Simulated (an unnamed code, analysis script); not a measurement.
# Stoner picture of FeO

Wanted: E(M), the field that holds each moment, and the spin susceptibility of FeO.

Method: LDA with U = 4.5 eV on Fe d, PAW (JTH files), in the unnamed code.

This is a report of a sequence of runs, with most program output left out.

In doubt: warnings of the run leave room for a lower electronic state (step 2), so energies may not be the lowest and differences between runs may mislead.

## 1. Set-up

Symmetry: P-1, No. 2, triclinic system. The conventional cell has a = 3.049 Å, b = 3.084 Å, c = 5.275 Å, α = 87.04°, β = 88.50°, γ = 60.44°. Fe has 6 O at 2.17 to 2.30 Å nearest. Nearest to Fe lie 6 O at 2.17 to 2.23 Å. Nearest to O lie 6 Fe at 2.17 to 2.30 Å. Farther neighbours and most contacts between anions are not listed.

The cell comes from the Materials Project, a database of computed structures, and the real compound, where it exists, may take another one.

The cell of this run holds 4 atoms, 2 of them with a starting moment; values «a cell» refer to the cell of the run in question.

## 2. Starting state

A collinear run comes first: it shows whether moments survive, and how large they are.

The input, input.yaml:

```yaml
crystal:
  lattice:
    - [3.0488587354, 0.0, 0.0]
    - [1.5215942087, 2.6823606015, 0.0]
    - [0.1382020491, 0.2344548864, 5.2676308955]
  atoms:
    - { symbol: Fe, position: [0.5, 0.5, 0.0], spin: 4.0 }
    - { symbol: Fe, position: [0.5, 0.5, 0.5], spin: 4.0 }
    - { symbol: O, position: [0.163763, 0.170933, 0.255701] }
    - { symbol: O, position: [0.836237, 0.829067, 0.744299] }
magnetization:
  spin_polarized: true
kpoints:
  mp_grid: { grid: [7, 7, 4] }
hamiltonian:
  xc: lda
  pseudopotentials: { kind: paw, source: jth }
  hubbard: { sites: [{ species: Fe, l: d, u_eff: 4.5 }] }
scf:
  occupations: { method: gaussian, width: 0.02 }
  max_iter: 120
  convergence: { dr2_threshold: 1.0e-08 }
output:
  write_density: true
  write_potential: true
  elf: true
  volumetric_format: npy
```

Command:

```console
$ dft run input.yaml --threads 1 --pin off --max-ram 2048MiB --backend cpu --events-out ev --progress --plain --runs-dir out
```

Elapsed: 4 min, on 1 thread of Intel Xeon Platinum 8259CL at 2.50GHz (Skylake/Cascade Lake), shared host; peak memory 1.6 GiB.

Spin moment in the atom's sphere by atom:

| atom | spin moment in the atom's sphere (μB) |
| --- | --- |
| Fe1 | 3.45 |
| Fe2 | 3.50 |
| O3 | 0.21 |
| O4 | 0.21 |

Tables count atoms from 1; parts of the log count from 0.

The run ends ferromagnetic, with a net moment of 8 μB a cell. Only this order was typed.

Spin density in the ac plane at fractional y = 0.500, with atoms of Fe within 0.2 Å of it.

Values in e/Å³, 24 rows by 16 columns, each cell a mean:
```
0.0 0.0 0.1 0.1 0.5 1.3 2.3 3.3 3.8 3.4 2.4 1.4 0.5 0.1 0.1 0.0
0.0 0.0 0.0 0.1 0.2 0.7 1.4 2.2 2.6 2.3 1.6 0.8 0.3 0.1 0.0 0.0
0.0 0.0 0.0 0.0 0.1 0.2 0.6 1.0 1.3 1.1 0.7 0.3 0.1 0.0 0.0 0.0
0.0 0.0 0.0 0.0 0.0 0.1 0.2 0.3 0.4 0.3 0.2 0.1 0.0 0.0 0.0 0.0
0.0 0.0 0.0 0.0 0.0 0.0 0.0 0.1 0.1 0.1 0.1 0.0 0.0 0.0 0.0 0.0
0.0 0.0 0.0 0.0 0.0 0.0 0.0 0.0 0.0 0.0 0.0 0.0 0.0 0.0 0.0 0.0
0.0 0.0 0.0 0.0 0.0 0.0 0.0 0.0 0.0 0.0 0.0 0.0 0.0 0.0 0.0 0.0
0.0 0.0 0.0 0.0 0.0 0.1 0.1 0.0 0.0 0.0 0.0 0.1 0.0 0.0 0.0 0.0
0.0 0.0 0.0 0.1 0.1 0.3 0.5 0.5 0.4 0.4 0.4 0.2 0.1 0.0 0.0 0.0
0.0 0.0 0.0 0.1 0.3 0.9 1.5 1.8 1.8 1.7 1.4 0.8 0.3 0.1 0.0 0.0
0.0 0.0 0.0 0.1 0.4 1.3 2.4 3.2 3.5 3.2 2.4 1.3 0.4 0.1 0.0 0.0
0.0 0.0 0.0 0.1 0.5 1.5 2.8 3.9 4.3 3.9 2.8 1.5 0.5 0.1 0.0 0.0
0.0 0.0 0.0 0.1 0.4 1.3 2.4 3.3 3.7 3.4 2.5 1.4 0.4 0.1 0.0 0.0
0.0 0.0 0.0 0.1 0.3 0.8 1.5 1.9 2.0 2.0 1.6 0.9 0.3 0.1 0.0 0.0
0.0 0.0 0.0 0.1 0.1 0.3 0.5 0.5 0.5 0.6 0.6 0.4 0.1 0.1 0.0 0.0
0.0 0.0 0.0 0.0 0.0 0.1 0.1 0.0 0.0 0.1 0.1 0.1 0.1 0.0 0.0 0.0
0.0 0.0 0.0 0.0 0.0 0.0 0.0 0.0 0.0 0.0 0.0 0.0 0.0 0.0 0.0 0.0
0.0 0.0 0.0 0.0 0.0 0.0 0.0 0.0 0.0 0.0 0.0 0.0 0.0 0.0 0.0 0.0
0.0 0.0 0.0 0.0 0.0 0.0 0.1 0.1 0.1 0.1 0.0 0.0 0.0 0.0 0.0 0.0
0.0 0.0 0.0 0.0 0.0 0.1 0.2 0.3 0.3 0.3 0.1 0.1 0.0 0.0 0.0 0.0
0.0 0.0 0.0 0.0 0.1 0.3 0.6 1.0 1.2 0.9 0.5 0.2 0.1 0.0 0.0 0.0
0.0 0.0 0.0 0.1 0.3 0.8 1.5 2.2 2.5 2.0 1.3 0.6 0.2 0.1 0.0 0.0
0.0 0.0 0.1 0.1 0.5 1.3 2.3 3.3 3.7 3.2 2.2 1.2 0.5 0.1 0.1 0.0
0.0 0.0 0.1 0.2 0.7 1.6 2.7 3.8 4.4 3.8 2.7 1.6 0.7 0.2 0.1 0.0
```
Columns run along a (3.0 Å), rows up along c (5.3 Å). Atoms in or near the plane, at fractional coordinates: Fe at (0.50, 0.00), Fe at (0.50, 0.50).

Valence density in the ac plane at fractional y = 0.500, with atoms of Fe within 0.2 Å of it. It is the smooth field of the valence electrons, not physical close to the nuclei.

Ten even steps from '0' (0 e/Å³) to '9' (17 e/Å³):
```
0000026898630000
0000013565410000
0000001232100000
0000000000000000
0000000000000000
0000000000000000
0000000000000000
0000000000000000
0000000000000000
0000000121000000
0000012454200000
0000025787420000
0000136999630000
0000036999631000
0000024787520000
0000002454210000
0000000121000000
0000000000000000
0000000000000000
0000000000000000
0000000000000000
0000000000000000
0000000000000000
0000001232100000
0000014565310000
0000036898620000
0000036999630000
```
Columns run along a (3.0 Å), rows up along c (5.3 Å). Atoms in or near the plane, at fractional coordinates: Fe at (0.50, 0.00), Fe at (0.50, 0.50).

ELF in the ac plane at fractional y = 0.500, with atoms of Fe within 0.2 Å of it. It is the smooth field of the valence electrons, not physical close to the nuclei.

Values, 24 rows by 16 columns, each cell a mean:
```
0.10 0.09 0.07 0.09 0.20 0.39 0.42 0.25 0.14 0.24 0.41 0.39 0.21 0.09 0.07 0.09
0.19 0.16 0.11 0.09 0.16 0.33 0.45 0.44 0.39 0.43 0.45 0.33 0.16 0.09 0.11 0.16
0.35 0.30 0.20 0.12 0.12 0.20 0.31 0.37 0.37 0.36 0.31 0.20 0.12 0.12 0.20 0.31
0.51 0.47 0.34 0.20 0.13 0.12 0.15 0.18 0.18 0.17 0.15 0.12 0.13 0.21 0.36 0.47
0.62 0.58 0.48 0.32 0.19 0.13 0.12 0.12 0.12 0.12 0.12 0.13 0.19 0.33 0.49 0.59
0.66 0.63 0.54 0.38 0.23 0.16 0.14 0.15 0.16 0.15 0.14 0.16 0.23 0.39 0.54 0.63
0.64 0.61 0.52 0.35 0.19 0.14 0.15 0.20 0.23 0.20 0.16 0.14 0.20 0.35 0.51 0.61
0.55 0.52 0.40 0.23 0.12 0.11 0.18 0.31 0.37 0.31 0.19 0.11 0.12 0.23 0.39 0.51
0.36 0.32 0.22 0.12 0.09 0.15 0.31 0.47 0.54 0.48 0.31 0.15 0.09 0.12 0.21 0.32
0.20 0.18 0.13 0.10 0.15 0.28 0.41 0.46 0.48 0.47 0.41 0.27 0.14 0.10 0.12 0.18
0.13 0.12 0.11 0.14 0.27 0.43 0.42 0.26 0.18 0.27 0.42 0.41 0.25 0.13 0.11 0.12
0.10 0.11 0.11 0.17 0.33 0.49 0.40 0.14 0.03 0.14 0.40 0.49 0.33 0.17 0.11 0.11
0.12 0.12 0.11 0.14 0.26 0.42 0.41 0.25 0.16 0.24 0.41 0.44 0.28 0.15 0.11 0.12
0.19 0.17 0.12 0.10 0.15 0.28 0.41 0.45 0.45 0.44 0.41 0.30 0.16 0.11 0.13 0.17
0.35 0.31 0.20 0.11 0.09 0.16 0.32 0.48 0.54 0.48 0.32 0.16 0.10 0.12 0.21 0.31
0.52 0.48 0.36 0.20 0.11 0.11 0.20 0.34 0.41 0.34 0.20 0.11 0.11 0.20 0.37 0.49
0.63 0.60 0.51 0.34 0.19 0.14 0.16 0.21 0.24 0.21 0.15 0.13 0.19 0.34 0.51 0.61
0.66 0.63 0.54 0.39 0.24 0.16 0.15 0.16 0.17 0.16 0.14 0.16 0.23 0.39 0.55 0.63
0.62 0.60 0.50 0.34 0.20 0.14 0.12 0.12 0.12 0.12 0.12 0.14 0.20 0.33 0.49 0.59
0.53 0.49 0.37 0.22 0.13 0.12 0.14 0.16 0.17 0.16 0.14 0.12 0.13 0.22 0.36 0.48
0.36 0.32 0.22 0.13 0.11 0.18 0.29 0.34 0.35 0.34 0.29 0.19 0.11 0.13 0.21 0.32
0.20 0.17 0.12 0.09 0.15 0.32 0.44 0.43 0.40 0.44 0.44 0.32 0.15 0.09 0.11 0.17
0.11 0.09 0.08 0.09 0.20 0.39 0.42 0.27 0.17 0.28 0.43 0.39 0.20 0.09 0.08 0.09
0.07 0.07 0.07 0.09 0.22 0.39 0.35 0.12 0.02 0.12 0.35 0.39 0.22 0.09 0.07 0.07
```
Columns run along a (3.0 Å), rows up along c (5.3 Å). Atoms in or near the plane, at fractional coordinates: Fe at (0.50, 0.00), Fe at (0.50, 0.50).

## 3. Without spin

The state without spin is the zero of E(M).

input.yaml, the sections that differ from step 2:

```yaml
crystal:
  lattice:
    - [3.0488587354, 0.0, 0.0]
    - [1.5215942087, 2.6823606015, 0.0]
    - [0.1382020491, 0.2344548864, 5.2676308955]
  atoms:
    - { symbol: Fe, position: [0.5, 0.5, 0.0] }
    - { symbol: Fe, position: [0.5, 0.5, 0.5] }
    - { symbol: O, position: [0.163763, 0.170933, 0.255701] }
    - { symbol: O, position: [0.836237, 0.829067, 0.744299] }
basis:
  ecutwfc: 1380.0
output:
  eigenvalues: true
# kpoints, hamiltonian, scf: as in step 2
# magnetization: removed
```

Run time: 42 s. Hardware: 1 thread; peak memory 1 GiB.

The free collinear run lies 3702 meV below it.

## 4. Total moment fixed at 1.486 μB

Two Fermi levels, one a spin, hold the total moment exactly, which reaches states that a free run would leave.

input.yaml, the sections that differ from step 3:

```yaml
crystal:
  lattice:
    - [3.0488587354, 0.0, 0.0]
    - [1.5215942087, 2.6823606015, 0.0]
    - [0.1382020491, 0.2344548864, 5.2676308955]
  atoms:
    - { symbol: Fe, position: [0.5, 0.5, 0.0], spin: 0.743 }
    - { symbol: Fe, position: [0.5, 0.5, 0.5], spin: 0.743 }
    - { symbol: O, position: [0.163763, 0.170933, 0.255701] }
    - { symbol: O, position: [0.836237, 0.829067, 0.744299] }
magnetization:
  spin_polarized: true
  initial_magnetization: 1.486
  spin_locking: { lock_magnetization: hard }
# kpoints, hamiltonian, scf, basis: as in step 3
# output: removed
```

Run time: 6.3 min. Hardware: 1 thread; peak memory 1.4 GiB.

The run was cut off at the time left to it in the session, and no result is taken from it.

## 5. Total moment fixed at 2.971 μB

input.yaml, the sections that differ from step 4:

```yaml
crystal:
  lattice:
    - [3.0488587354, 0.0, 0.0]
    - [1.5215942087, 2.6823606015, 0.0]
    - [0.1382020491, 0.2344548864, 5.2676308955]
  atoms:
    - { symbol: Fe, position: [0.5, 0.5, 0.0], spin: 1.4855 }
    - { symbol: Fe, position: [0.5, 0.5, 0.5], spin: 1.4855 }
    - { symbol: O, position: [0.163763, 0.170933, 0.255701] }
    - { symbol: O, position: [0.836237, 0.829067, 0.744299] }
magnetization:
  spin_polarized: true
  initial_magnetization: 2.971
  spin_locking: { lock_magnetization: hard }
# kpoints, hamiltonian, scf, basis: as in step 4
```

It took 6.3 min on 1 thread; peak memory 1.4 GiB.

The run was cut off at the time left to it in the session, and no result is taken from it.

[Logs and program files are shortened in this print: banners, set-up blocks, solver, clock and traceback lines can be left out without a mark of their own.]

[Logs are printed without paths, hosts, clocks, repeated set-up lines and the standing remarks that a program may print on its own settings, such as how far it seeks lower states.]

[Hosts, paths, dates, database ids (printed as entryN), source tags and the programs' standing remarks are cut or masked in the printed files.]
